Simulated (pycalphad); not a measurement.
An equivalent pycalphad script:

```python
from pycalphad import Database, equilibrium, calculate, variables as v
import numpy as np
db = Database('COST507.tdb')
comps = ['LI', 'MG', 'AL', 'VA']
phases = ['AL12MG17', 'AL2LI3', 'AL4LI9', 'ALLI', 'ALLIMG_TAU', 'ALMG_BETA', 'ALMG_EPS', 'ALMG_GAMMA', 'BCC_A2', 'FCC_A1', 'HCP_A3', 'LIQUID']
eq = equilibrium(db, comps, phases, {v.X('MG'): 0.1, v.X('AL'): 0.838, v.T: np.arange(1600, 349, -40), v.P: 101325, v.N: 1}, output=['HM', 'SM'])
```

Computed with pycalphad from the COST 507 light-alloy database (1999), at 1 atm. No gas phase is included, though pure Mg would boil below 1327 °C. These are 1990s assessments: newer ones move some temperatures and phases. Amounts are mole fractions of atoms. Kinetics are ignored, which matters at the lower temperatures.

Results at three of the temperatures:

```
T = 1560.00 K, P = 101325 Pa, N = 1 mol of atoms
G = -96377 J/mol, H = 45940 J/mol, S = 91.23 J/(mol K)  (SER reference)
chemical potentials (J/mol): Li -132267, Mg -123490, Al -90486
phase             fraction      x(Li)      x(Mg)      x(Al)
LIQUID              1.0000     0.0620     0.1000     0.8380
```

```
T = 1280.00 K, P = 101325 Pa, N = 1 mol of atoms
G = -71686 J/mol, H = 37023 J/mol, S = 84.93 J/(mol K)  (SER reference)
chemical potentials (J/mol): Li -106386, Mg -95196, Al -66313
phase             fraction      x(Li)      x(Mg)      x(Al)
LIQUID              1.0000     0.0620     0.1000     0.8380
```

```
T = 400.00 K, P = 101325 Pa, N = 1 mol of atoms
G = -14721 J/mol, H = 5 J/mol, S = 36.82 J/(mol K)  (SER reference)
chemical potentials (J/mol): Li -47035, Mg -19117, Al -11806
phase             fraction      x(Li)      x(Mg)      x(Al)
FCC_A1              0.6577     0.0098     0.0190     0.9713
ALMG_BETA           0.2252       none     0.3886     0.6114
ALLI                0.1171     0.4746   5.61e-05     0.5253
```

Changes of the phase set, refined by bisection:

```json
[
 {"T (°C)": "606.3", "phases above": "liquid", "phases below": "fcc + liquid"},
 {"T (°C)": "471.1", "phases above": "fcc + liquid", "phases below": "fcc"},
 {"T (°C)": "385.0", "phases above": "fcc", "phases below": "ALLI + fcc"},
 {"T (°C)": "357.0", "phases above": "ALLI + fcc", "phases below": "ALLI + ALMG_BETA + fcc"}
]
```

Database names, with the compositions (at.%) that they take in these runs: ALLI: Al 52 Li 47; ALMG_BETA: Al 61 Mg 39. FCC_A1 is fcc. An entry "none" or "no" means that the model of the phase leaves that element out.
